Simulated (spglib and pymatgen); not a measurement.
# BaHo2ZnO5 in Pnma

```cif
data_Ba4Ho8O20Zn4
_chemical_formula_sum 'Ba4 Ho8 Zn4 O20'
_space_group_name_H-M_alt 'Pnma'
_space_group_IT_number 62
_space_group_name_Hall '-P 2ac 2n'
_cell_length_a 12.40012
_cell_length_b 5.74187
_cell_length_c 7.12284
_cell_angle_alpha 90.000
_cell_angle_beta 90.000
_cell_angle_gamma 90.000
loop_
_atom_site_label
_atom_site_type_symbol
_atom_site_symmetry_multiplicity
_atom_site_Wyckoff_symbol
_atom_site_fract_x
_atom_site_fract_y
_atom_site_fract_z
_atom_site_occupancy
Ba1 Ba 4 c 0.10169 0.75000 0.07724 1
Ho1 Ho 4 c 0.07439 0.25000 0.39981 1
Ho2 Ho 4 c 0.29191 0.25000 0.11849 1
Zn1 Zn 4 c 0.15002 0.25000 0.80828 1
O1 O 4 c 0.10070 0.25000 0.07624 1
O2 O 8 d 0.22462 0.00010 0.35887 1
O3 O 8 d 0.06621 0.00090 0.66233 1
```

### Question
How many optical modes are there at Γ, of which symmetry, and which show in IR and Raman spectra?

### Answer
Point group mmm, 36 atoms in the primitive cell, 108 modes. Γ = 16Ag + 11B1g + 16B2g + 11B3g + 11Au + 16B1u + 11B2u + 16B3u. Acoustic: B1u + B2u + B3u. IR active: 15B1u + 10B2u + 15B3u. Raman active: 16Ag + 11B1g + 16B2g + 11B3g. Silent: 11Au. (Labels as in phonopy's character tables, standard setting.)

### Question
Can this crystal be polar, piezoelectric or chiral, and how many independent tensor components has it?

### Answer
- Point group = mmm
- Centre of inversion = yes
- Chiral (Sohncke) group = no
- Spontaneous polarisation = forbidden
- Dielectric tensor = 3 independent; non-zero ε11, ε22, ε33
- Piezoelectric tensor = all zero
- Elastic tensor = 9 independent; non-zero C11, C12, C13, C22, C23, C33, C44, C55, C66

(Cartesian frame: a along x, b in the xy plane; Voigt indices.)

Coordinates from mp-6501 of the Materials Project (computed, not measured). Worked out with spglib and pymatgen to 0.01 Å.
